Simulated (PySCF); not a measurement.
Gas-phase reaction: 2 SiF(OH)3 → 2 SiH2F + O2 + 2 HO2

Computed with PySCF and rigid-rotor harmonic-oscillator thermochemistry at 1 bar. † marks an energy on the PBE0/def2-TZVP geometry and frequencies; other levels use their own. MP2 freezes the core. 6-31G* has spherical d functions here. Open shells (unrestricted): SiH2F (multiplicity 2), O2 (multiplicity 3), HO2 (multiplicity 2); the rest are closed-shell singlets. B3LYP is the form with VWN-RPA correlation. No R ln 2 is added for the mirror-image form of SiF(OH)3. SiF(OH)3, SiH2F: computed as isolated molecules; such fragments, hydroxides, amides, oligomers or adducts are transient or little studied in the gas. MP2 isn't extrapolated to the basis-set limit; its ΔH°(298 K) is 2375.6 kJ in def2-SVP and 2579.4 kJ in def2-TZVPP. The harmonic model lacks anharmonicity and excited electronic states, which grow with temperature; levels with a mode under 35 cm⁻¹ are left out. Internal rotation in SiF(OH)3 is treated as a harmonic vibration of one conformer, which makes the entropy rough. Warning, point group unlike the PBE0 one: SiF(OH)3 (B3LYP/6-31G*).

```
level               ΔE electronic, kJ  ΔH°(298 K), kJ  ΔS°(298 K), J/K  ΔG°(1400 K), kJ
------------------  -----------------  --------------  ---------------  ---------------
B3LYP/6-31G*                     2200            2146              474             1522
B3LYP/def2-TZVP†                 2348            2292              507             1621
M06-2X/def2-TZVP†                2533            2477              507             1807
MP2/def2-SVP†                    2432            2376              507             1705
PBE0/def2-QZVP†                  2391            2335              507             1664
PBE0/def2-SVP†                   2261            2205              507             1535
r2SCAN/def2-TZVP†                2384            2328              507             1658
ωB97M-V/def2-TZVP†               2476            2420              507             1749
```
ΔH° is lowest at B3LYP/6-31G* and highest at M06-2X/def2-TZVP†. No reference value is set beside these.
